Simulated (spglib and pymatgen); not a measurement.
Simulated powder pattern, Co Kα, λ = 1.79026 Å (kinematic, ideal powder, no thermal factors, no anomalous dispersion; the 14 strongest lines at most, above 1 %, up to 2θ = 90°):

```csv
2θ (°),I/Imax (%)
30.56,57
41.01,1.5
42.13,31
42.95,35
46.37,100
59.40,27
61.73,9.8
68.27,13
75.48,22
76.05,14
80.03,23
85.07,3.6
88.96,9.0
```

Q: To which candidate does the pattern belong?
A) CeNi2B2C, I4/mmm (No. 139), a = b = 3.6306 Å, c = 10.1860 Å, α = β = γ = 90.00°
B) CeCo2B2C, I4/mmm (No. 139), a = b = 3.6135 Å, c = 9.9617 Å, α = β = γ = 90.00°
C) CeB2Rh2C, I4/mmm (No. 139), a = b = 3.8611 Å, c = 10.2067 Å, α = β = γ = 90.00°

A: B, CeCo2B2C, I4/mmm (No. 139), a = b = 3.6135 Å, c = 9.9617 Å, α = β = γ = 90.00°

Other candidates: CeNi2B2C, DFT-relaxed, Materials Project mp-10860; CeB2Rh2C, DFT-relaxed, Materials Project mp-6191.

Structure: Materials Project mp-1025095, relaxed with DFT. Analysis: spglib and pymatgen, 0.01 Å.
